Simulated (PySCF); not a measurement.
Input file for PySCF: R-B3LYP/3-21G on CH6Si2 (SMILES C[Si][SiH3]), a point of a torsion scan.

```python
from pyscf import gto, scf, dft, mp
from pyscf.data.elements import chemcore

mol = gto.M(
    atom='''
    C     1.72698127   -0.04352204    0.05530487
    Si    0.34227976    0.68734367   -1.07252763
    Si   -1.61711294    0.02494060   -0.06113438
    H     1.68302123   -1.13157052    0.09285140
    H     2.72282252    0.22771252   -0.29003933
    H     1.62733045    0.32278431    1.07631472
    H    -1.89817053    0.93111902    1.06950771
    H    -1.94119127   -1.30096957    0.49388832
    H    -2.69332660    0.27308015   -1.03713604
    ''',
    basis='3-21g',
    charge=0, spin=0, verbose=3, max_memory=1800)
mf = dft.RKS(mol, xc='b3lyp')
mf.conv_tol = 1e-8
mf.max_cycle = 100
mf.kernel()
if not mf.converged:
    mf = mf.newton().run(mf.mo_coeff, mf.mo_occ)
```

The log:

```
converged SCF energy = -617.374130569401
```

The run converged.

Cost: about 5 core-seconds (a rough figure).
